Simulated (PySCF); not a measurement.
Gas-phase reaction: 2 BCl₃ ⇌ 2 B + 3 Cl₂

Computed with PySCF and rigid-rotor harmonic-oscillator thermochemistry at 1 bar. 'Table' is the NASA 1993 thermochemical table (part measured, part estimated). † marks an energy on the PBE0/def2-TZVP geometry and frequencies; other levels use their own. MP2 freezes the core. 6-31G* has spherical d functions here. Open shells (unrestricted): B (multiplicity 2, electronic degeneracy 6); the rest are closed-shell singlets. Spin-orbit splitting is ignored; it lowers the true energy and changes the entropy of B. B3LYP is the form with VWN-RPA correlation. MP2 isn't extrapolated to the basis-set limit; its ΔH°(298 K) is 2163.4 kJ in def2-SVP and 2051.5 kJ in def2-TZVPP. The harmonic model lacks anharmonicity and excited electronic states, which grow with temperature; levels with a mode under 35 cm⁻¹ are left out.

```csv
level,"ΔH°(298 K), kJ",minus table,"ΔG°(1400 K), kJ"
table,1925.9,-,1366.4
B3LYP/6-31G*,1997.8,71.9,1434.3
B3LYP/def2-TZVP†,1923.1,-2.8,1364.4
HF/6-31G*,1887.6,-38.3,1322.5
HF/def2-TZVP†,1797.5,-128.4,1238.8
MP2/def2-TZVPP†,2051.5,125.6,1492.8
r2SCAN/def2-TZVP†,2023.6,97.7,1465.0
LDA/def2-TZVP†,2145.1,219.2,1586.4
```
